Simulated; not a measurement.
# Se on Cu(111): change of the work function, part 2 of 3

Aim: the work function of Cu(111) at several coverages of Se (fcc site), and the dipole that each adsorbate carries.

Plane-wave DFT, PBE, built-in PAW.

So far, work function, upper face (eV): step 2 (the clean slab) 4.79.

### Step 3. The covered slab, k-mesh 6×6×1, coverage 0.25 ML

System of this step: Se/Cu(111). The cell holds 17 atoms: 16 Cu and 1 Se. Its edges and angles: a = 5.105 Å, b = 5.105 Å, c = 26.389 Å, α = 90.0°, β = 90.0°, γ = 60.0°. Vacuum lies along c.

The clean slab as it ended is repeated in the plane and the adsorbate is set on one face; the cell's size fixes the coverage, and the k-mesh shrinks with it to keep the sampling density about even. Adsorbate and upper layers relax, since the dipole depends on the height.

The input, input.yaml:

```yaml
crystal:
  lattice:
    - [5.1053109602, 1.0e-10, 0.0]
    - [2.5526554801, 4.4213289858, 0.0]
    - [0.0, 0.0, 26.3893181906]
  atoms:
    - { symbol: Cu, position: [0.0, 0.0, 0.3410470833] }
    - { symbol: Cu, position: [0.1666666667, 0.1666666667, 0.4200273153] }
    - { symbol: Cu, position: [0.3333333333, 0.3333333333, 0.4990075473] }
    - { symbol: Cu, position: [0.0, 0.0, 0.5779877792] }
    - { symbol: Cu, position: [0.0, 0.5, 0.3410470833] }
    - { symbol: Cu, position: [0.1666666667, 0.6666666667, 0.4200273153] }
    - { symbol: Cu, position: [0.3333333333, 0.8333333333, 0.4990075473] }
    - { symbol: Cu, position: [0.0, 0.5, 0.5779877792] }
    - { symbol: Cu, position: [0.5, 0.0, 0.3410470833] }
    - { symbol: Cu, position: [0.6666666667, 0.1666666667, 0.4200273153] }
    - { symbol: Cu, position: [0.8333333333, 0.3333333333, 0.4990075473] }
    - { symbol: Cu, position: [0.5, 0.0, 0.5779877792] }
    - { symbol: Cu, position: [0.5, 0.5, 0.3410470833] }
    - { symbol: Cu, position: [0.6666666667, 0.6666666667, 0.4200273153] }
    - { symbol: Cu, position: [0.8333333333, 0.8333333333, 0.4990075473] }
    - { symbol: Cu, position: [0.5, 0.5, 0.5779877792] }
    - { symbol: Se, position: [0.1666666667, 0.1666666667, 0.6589529167] }
kpoints:
  mp_grid: { grid: [6, 6, 1] }
hamiltonian:
  xc: pbe
scf:
  occupations: { method: fermi_dirac, width: 0.1 }
  convergence: { dr2_threshold: 1.0e-08 }
efield:
  axis: 3
  dipole_correction: true
  ramp_position: 0.97
  ramp_width: 0.06
relax:
  f_tol: 0.02
  max_steps: 60
  constraints: [{ sites: [0, 1, 4, 5, 8, 9, 12, 13] }]
output:
  dos: { projected: true, e_range: [-8, 4] }
  write_potential: true
  write_density: true
  volumetric_format: npy
  elf: true
```

Started as:

```sh
> dft run input.yaml --threads 4 --pin off --max-ram 6144MiB --backend cpu --events-out ev --progress --plain --runs-dir out
```

Numbers of over 12 decimals in the logs are rounded to 6 here.

The program printed:

```text
[...]
Crystal: 17 atoms, lattice volume = 595.667 Å³
Basis set: ecut = 420 eV, 11723 PW (Γ), exchange–correlation on 72×72×360 points (8 copies of the dense FFT grid, shifted against one another)
Bands: 192, of which v1, the nominal top of the filled ones, is band 160 counted from 1 (159 counted from 0)
Symmetry: 6 space group operations
[...]
k-points: 7 of 36 (time reversal used)
[...]
SCF iter   1: F=—  HF=-111469.054905 eV  |F-HF|=—  |Δ(HF+E_count)|=         —  Δρ=2.94e-3  dr2=5.02e-1  ethr=1.77e-3  p=-0.098 e·Å  D=-2.98e-2 V/Å  ΔV_dip=0.79 eV  dr2_dipole=2.30e-1  V_vac-E_F(+/−)=5.49/4.70 eV  ⟨swp⟩=6.9  Hψ=5541  notcnv=0  defer=103
[...]
SCF iter  12: F=-111469.065018 eV  HF=-111469.065018 eV  |F-HF|=5.72e-8  |Δ(HF+E_count)|=   1.17e-7  Δρ=8.21e-7  dr2=2.94e-9  ethr=3.13e-12  p=-0.089 e·Å  D=-2.71e-2 V/Å  ΔV_dip=0.72 eV  dr2_dipole=9.60e-11  V_vac-E_F(+/−)=5.55/4.83 eV  ⟨swp⟩=16.4  Hψ=11339  notcnv=0
SCF 1 converged in 12 iterations: F = -111469.065018 eV  dr2 = 2.94e-9
[...]
relax step   1: F+E_penalty+E_count = -111469.06501797 eV  Δ(F+E_penalty+E_count) = +0.000e0 eV  max|allowed force component| = 2.342e0 eV/Å  Δτ_max = 0.0000 Å  (12 SCF iters, accepted)
[...]
iter 1 solved again at ethr=1.09e-4 eV; its pass at ethr=3.10e-3 eV (dr2=3.50e-1 eV) is discarded
[...]
SCF iter  11: F=-111469.441217 eV  HF=-111469.441217 eV  |F-HF|=1.58e-7  |Δ(HF+E_count)|=   1.17e-7  Δρ=1.10e-6  dr2=8.55e-9  ethr=3.13e-12  p=-0.057 e·Å  D=-1.74e-2 V/Å  ΔV_dip=0.46 eV  dr2_dipole=8.48e-10  V_vac-E_F(+/−)=5.28/4.82 eV  ⟨swp⟩=14.3  Hψ=10104  notcnv=0
SCF 2 converged in 11 iterations: F = -111469.441217 eV  dr2 = 8.55e-9
relax step   2: F+E_penalty+E_count = -111469.44121745 eV  Δ(F+E_penalty+E_count) = -3.762e-1 eV  max|allowed force component| = 9.890e-1 eV/Å  Δτ_max = 0.1949 Å  (11 SCF iters, accepted)
SCF iter   1: F=—  HF=-111469.514917 eV  |F-HF|=—  |Δ(HF+E_count)|=         —  Δρ=2.44e-3  dr2=1.15e-1  ethr=4.27e-4  p=-0.057 e·Å  D=-1.74e-2 V/Å  ΔV_dip=0.46 eV  dr2_dipole=4.53e-2  V_vac-E_F(+/−)=5.26/4.80 eV  ⟨swp⟩=4.0  Hψ=2728  notcnv=0  defer=134
[...]
SCF iter  11: F=-111469.505586 eV  HF=-111469.505586 eV  |F-HF|=7.20e-8  |Δ(HF+E_count)|=   9.69e-8  Δρ=8.84e-7  dr2=4.16e-9  ethr=3.13e-12  p=-0.041 e·Å  D=-1.23e-2 V/Å  ΔV_dip=0.33 eV  dr2_dipole=4.93e-10  V_vac-E_F(+/−)=5.14/4.82 eV  ⟨swp⟩=13.0  Hψ=9451  notcnv=0
SCF 3 converged in 11 iterations: F = -111469.505586 eV  dr2 = 4.16e-9
relax step   3: F+E_penalty+E_count = -111469.50558609 eV  Δ(F+E_penalty+E_count) = -6.437e-2 eV  max|allowed force component| = 2.498e-1 eV/Å  Δτ_max = 0.1224 Å  (11 SCF iters, accepted)
[...]
relax step   4: F+E_penalty+E_count = -111469.51234278 eV  Δ(F+E_penalty+E_count) = -6.757e-3 eV  max|allowed force component| = 3.307e-2 eV/Å  Δτ_max = 0.0131 Å  (10 SCF iters, accepted)
SCF iter   1: F=—  HF=-111469.512816 eV  |F-HF|=—  |Δ(HF+E_count)|=         —  Δρ=2.50e-4  dr2=1.97e-4  ethr=6.14e-7  p=-0.043 e·Å  D=-1.30e-2 V/Å  ΔV_dip=0.34 eV  dr2_dipole=1.14e-5  V_vac-E_F(+/−)=5.16/4.82 eV  ⟨swp⟩=3.0  Hψ=2462  notcnv=0  defer=93
[...]
SCF iter   8: F=-111469.512615 eV  HF=-111469.512615 eV  |F-HF|=3.91e-9  |Δ(HF+E_count)|=   1.07e-8  Δρ=9.61e-7  dr2=4.09e-9  ethr=3.13e-12  p=-0.043 e·Å  D=-1.31e-2 V/Å  ΔV_dip=0.35 eV  dr2_dipole=6.40e-11  V_vac-E_F(+/−)=5.16/4.82 eV  ⟨swp⟩=12.3  Hψ=9872  notcnv=0
SCF 5 converged in 8 iterations: F = -111469.512615 eV  dr2 = 4.09e-9
relax step   5: F+E_penalty+E_count = -111469.51261496 eV  Δ(F+E_penalty+E_count) = -2.722e-4 eV  max|allowed force component| = 1.348e-2 eV/Å  Δτ_max = 0.0042 Å  (8 SCF iters, accepted)
NSCF: frozen V_eff on 7 k-points
[...]
WARN: The output density's exchange-correlation potential varies sharply where the density is thin. Do not read a vacuum level from v_tot or v_xc, or from such a field of the output density. On a cell that repeats whose density bears no net charge and no dipole along the vacuum's axis use v_es (v_loc + v_h of the components); under efield.dipole_correction with no amplitude use v_es + v_field, which holds any externa [...]
SCF converged after 8 iterations
Free energy (F): -111469.512615 eV
[...]
Internal energy: -111469.309503 eV  (E = F + TS)
E sigma→0 (E₀):  -111469.411059 eV
Entropy (-TS):   -0.203112 eV (-11.948 meV/atom)
Fermi energy:    2.463291 eV
Dipole field:    D = -0.013120 V/Å  (p = -0.043190 e·Å, saw-weighted, corrected)
Work function:   Φ+ = 5.1634 eV   Φ− = 4.8171 eV
[...]
--- Forces (eV/Å), atoms counted from 1 ---
  atom   1  Cu    -0.04282138    -0.02472293    -0.00106716
  atom   2  Cu     0.00000000    -0.00000000     0.04399812
  atom   3  Cu    -0.00254596    -0.00146991    -0.00070671
  atom   4  Cu     0.00262248     0.00151409     0.00434718
  atom   5  Cu    -0.00000000     0.04944587    -0.00106716
  atom   6  Cu    -0.04582526     0.02645723    -0.02290634
  atom   7  Cu    -0.00000000     0.00293982    -0.00070671
  atom   8  Cu     0.00000000    -0.00302818     0.00434718
  atom   9  Cu     0.04282138    -0.02472293    -0.00106716
  atom  10  Cu     0.00000000    -0.05291445    -0.02290634
  atom  11  Cu     0.00254596    -0.00146991    -0.00070671
  atom  12  Cu    -0.00262248     0.00151409     0.00434718
  atom  13  Cu     0.00000000    -0.00000000     0.02711531
  atom  14  Cu     0.04582526     0.02645723    -0.02290634
  atom  15  Cu    -0.00000000     0.00000000     0.00438183
  atom  16  Cu     0.00000000     0.00000000    -0.01347816
  atom  17  Se    -0.00000000     0.00000000    -0.00101359
  max |Σ_I F_I| component: 4.41e-6 eV/Å
--- Band table (eV; the first three rows and the last of 7) ---
  k-point 0: bands = [... 156 lower, 1.6571, 2.2569, 2.4554, 2.4554, 2.8224, 3.2999, 3.2999, 3.4891, ... 28 higher]
  k-point 1: bands = [... 156 lower, 1.5266, 1.9367, 2.2376, 2.3991, 2.4392, 2.9349, 3.0586, 3.5087, ... 28 higher]
  k-point 2: bands = [... 156 lower, 1.5569, 1.7576, 2.3003, 2.3758, 2.6426, 2.9439, 3.0952, 3.4531, ... 28 higher]
  k-point 6: bands = [... 156 lower, 1.1530, 1.3064, 1.5115, 2.3196, 2.4515, 3.0023, 4.3874, 4.4383, ... 28 higher]
--- Relaxed structure (5 steps of the walk, 5 accepted, 0 SCFs on fresh bases) ---
  F+E_penalty+E_count = -111469.51261496 eV   max|allowed force component| = 1.348e-2 eV/Å
  atoms:
    - { symbol: Cu, position: [-1.7959490104491818e-17, -1.7959490104491815e-17, 0.3410470833] }
    - { symbol: Cu, position: [0.166667, 0.166667, 0.4200273153] }
    - { symbol: Cu, position: [0.333594, 0.333594, 0.498910] }
    - { symbol: Cu, position: [-0.00413378, -0.00413378, 0.578791] }
    - { symbol: Cu, position: [0.0, 0.500000, 0.3410470833] }
    - { symbol: Cu, position: [0.166667, 0.666667, 0.4200273153] }
    - { symbol: Cu, position: [0.333594, 0.832812, 0.498910] }
    - { symbol: Cu, position: [-0.00413378, 0.508268, 0.578791] }
    - { symbol: Cu, position: [0.500000, -1.7959490104087922e-17, 0.3410470833] }
    - { symbol: Cu, position: [0.666667, 0.166667, 0.4200273153] }
    - { symbol: Cu, position: [0.832812, 0.333594, 0.498910] }
    - { symbol: Cu, position: [0.508268, -0.00413378, 0.578791] }
    - { symbol: Cu, position: [0.500000, 0.500000, 0.3410470833] }
    - { symbol: Cu, position: [0.666667, 0.666667, 0.4200273153] }
    - { symbol: Cu, position: [0.833333, 0.833333, 0.500392] }
    - { symbol: Cu, position: [0.500000, 0.500000, 0.577853] }
    - { symbol: Se, position: [0.166667, 0.166667, 0.647028] }
```

The job ended after 71 s (4 threads of INTEL XEON PLATINUM 8581C at 2.10GHz (Emerald Rapids), shared host; peak memory 2.9 GiB; 4.6 min of CPU time).

The steps of the relaxation:

```
step  energy less that of the first step (eV)  largest force component (eV/Å)
   1                                   0.0000                          2.3423
   2                                  -0.3762                          0.9890
   3                                  -0.4406                          0.2498
   4                                  -0.4473                          0.0331
   5                                  -0.4476                          0.0135
```

The run keeps the 6 symmetry operations that it works with, so distortions that break them were not tested.

The atoms that moved most (Å):

```
atom      dx      dy      dz  length
Se17   0.000   0.000  -0.315   0.315
 Cu4  -0.032  -0.018   0.021   0.042
Cu12   0.032  -0.018   0.021   0.042
 Cu8   0.000   0.037   0.021   0.042
Cu15   0.000   0.000   0.037   0.037
```

Final coordinates:

```
Cu Se
1.0
     5.10531    0.00000    0.00000
     2.55266    4.42133    0.00000
     0.00000    0.00000   26.38932
Cu Se
16 1
Direct
  0.00000 0.00000 0.34105
  0.16667 0.16667 0.42003
  0.33359 0.33359 0.49891
  0.99587 0.99587 0.57879
  0.00000 0.50000 0.34105
  0.16667 0.66667 0.42003
  0.33359 0.83281 0.49891
  0.99587 0.50827 0.57879
  0.50000 0.00000 0.34105
  0.66667 0.16667 0.42003
  0.83281 0.33359 0.49891
  0.50827 0.99587 0.57879
  0.50000 0.50000 0.34105
  0.66667 0.66667 0.42003
  0.83333 0.83333 0.50039
  0.50000 0.50000 0.57785
  0.16667 0.16667 0.64703
```

This step gave:

- energy at zero smearing: -111469.4111 eV
- work function, upper face: 5.163 eV
- work function, lower face: 4.817 eV
- dipole along the normal: -0.04319 e·Å
- step between the vacuum levels: 0.3463 eV

Running mean over 2.084 Å of the planar mean; the ramp of the sawtooth is left out. Table of electron's electrostatic potential energy less the Fermi level by z:

z (Å), electron's electrostatic potential energy less the Fermi level (eV) and a bar from the least value:
```
        4       4.82 #############################
        5       4.81 #############################
        6       4.76 #############################
        7       4.13 ############################
        8      -2.71 #############
        9      -8.50 #
       10      -8.75 
       11      -8.82 
       12      -8.73 
       13      -8.77 
       14      -8.72 
       15      -8.84 
       16      -6.73 #####
       17       0.84 #####################
       18       3.25 ##########################
       19       4.90 #############################
       20       5.15 ##############################
       21       5.16 ##############################
       22       5.16 ##############################
       23       5.16 ##############################
```

The density of states has structure finer than the step of the table below, so its rows give means over 0.25 eV, whole bins alone (the curve runs from -8 to 1.98 eV). Peaks (eV: height): -3.190: 80.7, -2.890: 85.0, -2.740: 103, -2.590: 88.9, -2.080: 89.7, -1.920: 80.0, -1.680: 99.7.

The density of states by energy, zero at the Fermi level; means over each step:

```
energy (eV)  density of states (states/eV a cell)
      -7.75                                  1.02
      -7.50                                  2.32
      -7.25                                  2.24
      -7.00                                  1.94
      -6.75                                  2.17
      -6.50                                  3.14
      -6.25                                  2.47
      -6.00                                  2.41
      -5.75                                  3.36
      -5.50                                  6.67
      -5.25                                  7.34
      -5.00                                  5.98
      -4.75                                  18.1
      -4.50                                  18.6
      -4.25                                  26.3
      -4.00                                  34.1
      -3.75                                  35.9
      -3.50                                  42.5
      -3.25                                  44.5
      -3.00                                  57.2
      -2.75                                  67.1
      -2.50                                  54.7
      -2.25                                  51.3
      -2.00                                  67.2
      -1.75                                  70.0
      -1.50                                  51.4
      -1.25                                  12.2
      -1.00                                  12.0
      -0.75                                  5.67
      -0.50                                  5.49
      -0.25                                  8.79
       0.00                                  4.66
       0.25                                  5.27
       0.50                                  3.91
       0.75                                  7.50
       1.00                                  3.65
       1.25                                  5.08
       1.50                                  5.01
       1.75                                  5.15
```

Projected DOS per atom over height of the atomic layer and energy from the Fermi level. Layers: Cu4 Cu4 Cu4 Cu4 Se from below.

Ten even steps from '_' (0.02 states/eV) to '@' (4.93 states/eV), each cell a mean:
```
__________
__________
__________
__________
________..
________..
______..--
++====--..
@@######__
##++**##..
@@##**##..
==++****..
--==--++::
::====::..
..::::::..
__....____
__________
__________
__________
__________
__________
__________
```
Columns: height of the atomic layer (Å) from 9 to 17.1 (not evenly spaced); rows upwards: energy from the Fermi level (eV) from -7.96 to 1.95.

Electrostatic potential energy in the ca plane at fractional y = 0.167, with atoms of Cu and Se within 0.2 Å of it. With pseudopotentials it is smooth inside the atoms' cores, unlike the true potential.

Ten even steps from '0' (-37 eV) to '9' (8 eV), each cell a mean:
```
86446898888985358875468888899999999999999999
87447888788885458875468999999999999999999999
98778885236887678987789999999999999999999999
99888860002888889998889999999999999999999999
99999840001799999999899999999999999999999999
99888861003888889998889999999999999999999999
98668886347887678886678999999999999999999999
86446898888985358874368999999999999999999999
87447888788885458875468877899999999999999999
98778885236887678987788544579999999999999999
99889860002888889998886466558999999999999999
99999840001799999999886467648999999999999999
99888861003888889998887456558999999999999999
98668886347887678987678644589999999999999999
```
Columns run along c (16.0 Å, from fractional 0.31 to 0.92 of the cell; values clipped at the 3rd and 97th percentile), rows up along a (5.1 Å). Atoms in or near the plane, at fractional coordinates: Cu at (0.42, 0.17), Cu at (0.42, 0.67), Se at (0.65, 0.17).

Valence density in the ca plane at fractional y = 0.167, with atoms of Cu and Se within 0.2 Å of it. It is the smooth field of the valence electrons, not physical close to the nuclei.

Values in e/Å³, 8 rows by 16 columns, each cell a mean:
```
 1  1  0  0  0  1  0  1  0  0  0  0  0  0  0  0
 0  0  1  4  0  0  0  0  0  0  0  0  0  0  0  0
 0  0  6 23  0  0  0  0  0  0  0  0  0  0  0  0
 0  0  1  4  0  0  0  0  0  0  0  0  0  0  0  0
 1  1  0  0  0  1  0  1  0  0  0  0  0  0  0  0
 0  0  1  4  0  0  0  0  1  3  0  0  0  0  0  0
 0  0  6 23  0  0  0  0  5 15  0  0  0  0  0  0
 0  0  1  4  0  0  0  0  1  3  0  0  0  0  0  0
```
Columns run along c (16.0 Å, from fractional 0.31 to 0.92 of the cell), rows up along a (5.1 Å). Atoms in or near the plane, at fractional coordinates: Cu at (0.42, 0.17), Cu at (0.42, 0.67), Se at (0.65, 0.17).

ELF in the ca plane at fractional y = 0.167, with atoms of Cu and Se within 0.2 Å of it. It is the smooth field of the valence electrons, not physical close to the nuclei.

Values, 8 rows by 16 columns, each cell a mean:
```
0.17 0.18 0.22 0.21 0.19 0.18 0.19 0.18 0.39 0.67 0.43 0.06 0.00 0.00 0.00 0.00
0.20 0.20 0.20 0.24 0.21 0.18 0.21 0.19 0.18 0.19 0.09 0.01 0.00 0.00 0.00 0.00
0.28 0.28 0.29 0.53 0.24 0.25 0.24 0.26 0.15 0.03 0.00 0.00 0.00 0.00 0.00 0.00
0.21 0.20 0.20 0.24 0.21 0.18 0.21 0.19 0.18 0.17 0.08 0.01 0.00 0.00 0.00 0.00
0.17 0.18 0.22 0.21 0.19 0.18 0.19 0.18 0.39 0.66 0.42 0.06 0.00 0.00 0.00 0.00
0.20 0.20 0.20 0.24 0.21 0.19 0.19 0.19 0.61 0.75 0.69 0.15 0.01 0.00 0.00 0.00
0.27 0.28 0.29 0.53 0.25 0.25 0.21 0.28 0.53 0.50 0.76 0.19 0.01 0.00 0.00 0.00
0.20 0.20 0.20 0.24 0.21 0.18 0.20 0.20 0.61 0.75 0.69 0.15 0.01 0.00 0.00 0.00
```
Columns run along c (16.0 Å, from fractional 0.31 to 0.92 of the cell), rows up along a (5.1 Å). Atoms in or near the plane, at fractional coordinates: Cu at (0.42, 0.17), Cu at (0.42, 0.67), Se at (0.65, 0.17).

The relaxation took 5 steps and lowered the energy by 0.45 eV; the largest force on the free atoms ends at 0.013 eV/Å.

By hand: a sheet of dipoles makes a step −p/(ε₀A) in the electron's potential. With e/ε₀ = 180.95 V·Å, p = -0.04319 e·Å and A = 22.57 Å², that is −180.95 × (-0.04319) / 22.57 = +0.346 eV, and the two vacuum levels of the run differ by +0.346 eV.

The covered face has 5.16 eV, +0.38 eV against the clean one; the bare back face has moved by +0.03 eV, a measure of how thin the slab is.

(Part 2 of 3 ends here.)

[Logs are printed without paths, hosts, clocks, repeated set-up lines and the standing remarks that a program may print on its own settings, such as how far it seeks lower states.]

[Hosts, paths, dates, database ids (printed as entryN), source tags and the programs' standing remarks are cut or masked in the printed files.]

[Maps of the electrostatic potential energy from the program leave out the sawtooth potential of an applied field or a dipole correction, so their vacuum need not be flat; planar profiles and work functions include it.]
